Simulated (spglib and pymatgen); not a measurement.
Space group P-62m (No. 189); a = b = 7.4878 Å, c = 3.8539 Å, α = β = 90.00°, γ = 120.00°

```
atom  site  symmetry       x       y       z
----  ----  --------  ------  ------  ------
Ho      3g       m2m  0.4055  0.4055  0.5000
Sn      3f       m2m  0.0000  0.2623  0.0000
Ir      2c      -6..  0.3333  0.6667  0.0000
Ir      1b      -62m  0.0000  0.0000  0.5000
```

Decompose the zone-centre vibrations into irreducible representations and say which are IR or Raman active.

Point group -6m2, 9 atoms in the primitive cell, 27 modes. Γ = 2A1' + 2A2' + 7E' + A1'' + 4A2'' + 2E''. Acoustic: E' + A2''. IR active: 6E' + 3A2''. Raman active: 2A1' + 6E' + 2E''. Silent: 2A2' + A1''. (Labels as in phonopy's character tables, standard setting.)

The structure is the DFT-relaxed one (GGA, GGA+U or r2SCAN) of Materials Project entry mp-1079423. By spglib and pymatgen, symprec 0.01 Å.
